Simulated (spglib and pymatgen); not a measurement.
**Nb$_{2}$GaNi$_{3}$ in P6₃/mmc**

Space group P6₃/mmc (No. 194); a = 4.9216 Å, b = 4.9216 Å, c = 7.7777 Å, α = 90.00°, β = 90.00°, γ = 120.00°

```tsv
atom	site	symmetry	x	y	z
Nb	4f	3m.	0.3333	0.6667	0.0597
Ga	2a	-3m.	0.0000	0.0000	0.0000
Ni	6h	mm2	0.3438	0.1719	0.2500
```

All Ni atoms are moved by 0.15 Å along [001], the rest is kept.

**Question.** Which space group has the crystal after this change?

**Answer.** Hexagonal, point group 6mm (order 12, from 24), Pearson symbol hP12. Sites in one of the equivalent settings:

Space group P6₃mc (No. 186); a = 4.9216 Å, b = 4.9216 Å, c = 7.7777 Å, α = 90.00°, β = 90.00°, γ = 120.00°

| atom | site | symmetry | x | y | z |
|---|---|---|---|---|---|
| Nb | 2b | 3m. | 0.3333 | 0.6667 | 0.4403 |
| Nb | 2b | 3m. | 0.3333 | 0.6667 | 0.0597 |
| Ga | 2a | 3m. | 0.0000 | 0.0000 | 0.0000 |
| Ni | 6c | .m. | 0.3438 | 0.1719 | 0.2693 |

The structure is the DFT-relaxed one (GGA, GGA+U or r2SCAN) of Materials Project entry mp-1220738. Analysis: spglib and pymatgen, 0.01 Å.
